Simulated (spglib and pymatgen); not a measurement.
# Hf₂Fe: a form to analyse

```yaml
crystal:
  lattice:
    - [0.00000, 6.02158, 6.02158]
    - [6.02158, 0.00000, 6.02158]
    - [6.02158, 6.02158, 0.00000]
  atoms:
    - { symbol: Hf, position: [0.62500, 0.12500, 0.62500] }
    - { symbol: Hf, position: [0.62500, 0.62500, 0.62500] }
    - { symbol: Hf, position: [0.12500, 0.62500, 0.62500] }
    - { symbol: Hf, position: [0.62500, 0.62500, 0.12500] }
    - { symbol: Hf, position: [0.44024, 0.44024, 0.05976] }
    - { symbol: Hf, position: [0.19024, 0.19024, 0.80976] }
    - { symbol: Hf, position: [0.05976, 0.05976, 0.44024] }
    - { symbol: Hf, position: [0.80976, 0.80976, 0.19024] }
    - { symbol: Hf, position: [0.05976, 0.44024, 0.44024] }
    - { symbol: Hf, position: [0.80976, 0.19024, 0.19024] }
    - { symbol: Hf, position: [0.44024, 0.05976, 0.05976] }
    - { symbol: Hf, position: [0.19024, 0.80976, 0.80976] }
    - { symbol: Hf, position: [0.44024, 0.05976, 0.44024] }
    - { symbol: Hf, position: [0.19024, 0.80976, 0.19024] }
    - { symbol: Hf, position: [0.05976, 0.44024, 0.05976] }
    - { symbol: Hf, position: [0.80976, 0.19024, 0.80976] }
    - { symbol: Fe, position: [0.41096, 0.76712, 0.41096] }
    - { symbol: Fe, position: [0.83904, 0.83904, 0.83904] }
    - { symbol: Fe, position: [0.76712, 0.41096, 0.41096] }
    - { symbol: Fe, position: [0.83904, 0.83904, 0.48288] }
    - { symbol: Fe, position: [0.41096, 0.41096, 0.76712] }
    - { symbol: Fe, position: [0.48288, 0.83904, 0.83904] }
    - { symbol: Fe, position: [0.41096, 0.41096, 0.41096] }
    - { symbol: Fe, position: [0.83904, 0.48288, 0.83904] }
```

Q: What is the symmetry of this crystal? Give space group, standard cell and sites.

A: Cubic, point group m-3m, Pearson symbol cF96; the primitive cell holds 24 atoms. Sites, in one of the equivalent choices of origin:

Space group Fd-3m, origin choice 1 (No. 227); a = b = c = 12.043 Å, α = β = γ = 90.00°

| atom | site | symmetry | x | y | z |
|---|---|---|---|---|---|
| Hf | 16c | .-3m | 0.1250 | 0.1250 | 0.1250 |
| Hf | 48f | 2.mm | 0.0000 | 0.0000 | 0.3098 |
| Fe | 32e | .3m | 0.3390 | 0.3390 | 0.3390 |

The structure is the DFT-relaxed one (GGA, GGA+U or r2SCAN) of Materials Project entry mp-2754. Analysis: spglib and pymatgen, 0.01 Å.
